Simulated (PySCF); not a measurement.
Gas-phase reaction: AlCH3 + 2 H2 + 2 CH ⇌ Al(CH3)3

Energies from PySCF, thermal terms from the rigid-rotor harmonic-oscillator model, ideal gas at 1 bar. † marks an energy on the PBE0/def2-TZVP geometry and frequencies. Open shells (unrestricted): CH (multiplicity 2); the rest are closed-shell singlets. Spin-orbit splitting is ignored; it lowers the true energy and changes the entropy of CH. AlCH3: computed as isolated molecules; such fragments, hydroxides, amides, oligomers or adducts are transient or little studied in the gas. Warning, spin contamination: CH (BLYP/def2-TZVP†, PBE/def2-TZVP†, PBE0/def2-QZVP†, r2SCAN/def2-TZVP†).

PBE/def2-TZVP† gives ΔH°(298 K) = -1478 kJ.

What do PBE0/def2-QZVP†, BLYP/def2-TZVP†, r2SCAN/def2-TZVP† give?

PBE0/def2-QZVP†: -1481 kJ; BLYP/def2-TZVP†: -1362 kJ; r2SCAN/def2-TZVP†: -1474 kJ. For scale, ΔH°(298 K) is -1478 kJ at this level, -1441 kJ at ωB97M-V/def2-TZVP†, and runs from -1689 to -1362 kJ over the 13 levels computed.
